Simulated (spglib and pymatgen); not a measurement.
Space group Fm-3m (No. 225); a = b = c = 8.750 Å, α = β = γ = 90.00°

| atom | site | symmetry | x | y | z |
|---|---|---|---|---|---|
| Cs | 8c | -43m | 0.2500 | 0.2500 | 0.2500 |
| Na | 4b | m-3m | 0.5000 | 0.5000 | 0.5000 |
| Al | 4a | m-3m | 0.0000 | 0.0000 | 0.0000 |
| F | 24e | 4m.m | 0.0000 | 0.0000 | 0.2128 |

Problem. Describe the stacking of atomic layers parallel to (211) and the surface mesh of an ideal cut.

Solution. Surface mesh 6.187 Å × 15.156 Å, angle 90.0°, area 93.77 Å². The stacking repeats (up to a lateral shift) every 1.786 Å. Layers (atoms within 0.1 Å grouped), per mesh:

```csv
layer,height (Å),atoms,formal charge,gap to next (Å)
1,0.00,F,-1,0.27
2,0.27,Al Na Cs2,+6,0.27
3,0.53,F,-1,0.49
4,1.03,F2,-2,0.27
5,1.29,F2,-2,0.49
```

With formal charges Cs +1, Na +1, Al +3, F -1: the layers are charged, but a repeat unit that starts at layer 5 has no dipole, Tasker type II (non-polar for that cut).

The structure is the DFT-relaxed one (GGA, GGA+U or r2SCAN) of Materials Project entry mp-1112569. (spglib and pymatgen; tolerance 0.01 Å.)
